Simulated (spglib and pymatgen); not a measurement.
## CsGaAgF$_{6}$ in Pnma

```cif
data_Ag4Cs4F24Ga4
_chemical_formula_sum 'Cs4 Ga4 Ag4 F24'
_space_group_name_H-M_alt 'Pnma'
_space_group_IT_number 62
_space_group_name_Hall '-P 2ac 2n'
_cell_length_a 7.56930
_cell_length_b 7.70269
_cell_length_c 10.63360
_cell_angle_alpha 90.000
_cell_angle_beta 90.000
_cell_angle_gamma 90.000
loop_
_atom_site_label
_atom_site_type_symbol
_atom_site_symmetry_multiplicity
_atom_site_Wyckoff_symbol
_atom_site_fract_x
_atom_site_fract_y
_atom_site_fract_z
_atom_site_occupancy
Cs1 Cs 4 c 0.01975 0.25000 0.63342 1
Ga1 Ga 4 a 0.00000 0.00000 0.00000 1
Ag1 Ag 4 c 0.21520 0.25000 0.25275 1
F1 F 8 d 0.29082 0.03478 0.40344 1
F2 F 4 c 0.04478 0.25000 0.98959 1
F3 F 8 d 0.14056 0.50917 0.14967 1
F4 F 4 c 0.46337 0.25000 0.17049 1
```

Problem. How many optical modes are there at Γ, of which symmetry, and which show in IR and Raman spectra?

Solution. Point group mmm, 36 atoms in the primitive cell, 108 modes. Γ = 14Ag + 10B1g + 14B2g + 10B3g + 13Au + 17B1u + 13B2u + 17B3u. Acoustic: B1u + B2u + B3u. IR active: 16B1u + 12B2u + 16B3u. Raman active: 14Ag + 10B1g + 14B2g + 10B3g. Silent: 13Au. (Labels as in phonopy's character tables, standard setting.)

Structure: Materials Project mp-1213239, relaxed with DFT. (spglib and pymatgen; tolerance 0.01 Å.)
